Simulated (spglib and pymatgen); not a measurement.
TbMg₃ in Fm-3m

Space group Fm-3m (No. 225); a = b = c = 7.290 Å, α = β = γ = 90.00°

```json
[
 {"atom": "Tb", "site": "4a", "symmetry": "m-3m", "x": "0.0000", "y": "0.0000", "z": "0.0000"},
 {"atom": "Mg", "site": "8c", "symmetry": "-43m", "x": "0.2500", "y": "0.2500", "z": "0.2500"},
 {"atom": "Mg", "site": "4b", "symmetry": "m-3m", "x": "0.5000", "y": "0.5000", "z": "0.5000"}
]
```

In the conventional cell, repeated periodically, the Tb atom at (0.0000, 0.0000, 0.0000) of the first cell is replaced by Sc; no atom relaxes.

Q: What space group results, and how do the sites split?

A: Cubic, point group m-3m (order 48, from 48), Pearson symbol cP16. Sites in one of the equivalent settings:

Space group Pm-3m (No. 221); a = 7.2896 Å, b = 7.2896 Å, c = 7.2896 Å, α = 90.00°, β = 90.00°, γ = 90.00°

```json
[
 {"atom": "Sc", "site": "1a", "symmetry": "m-3m", "x": "0.0000", "y": "0.0000", "z": "0.0000"},
 {"atom": "Mg", "site": "8g", "symmetry": ".3m", "x": "0.2500", "y": "0.2500", "z": "0.2500"},
 {"atom": "Mg", "site": "3d", "symmetry": "4/mm.m", "x": "0.0000", "y": "0.0000", "z": "0.5000"},
 {"atom": "Tb", "site": "3c", "symmetry": "4/mm.m", "x": "0.0000", "y": "0.5000", "z": "0.5000"},
 {"atom": "Mg", "site": "1b", "symmetry": "m-3m", "x": "0.5000", "y": "0.5000", "z": "0.5000"}
]
```

The structure is the DFT-relaxed one (GGA, GGA+U or r2SCAN) of Materials Project entry mp-7381. (spglib and pymatgen; tolerance 0.01 Å.)
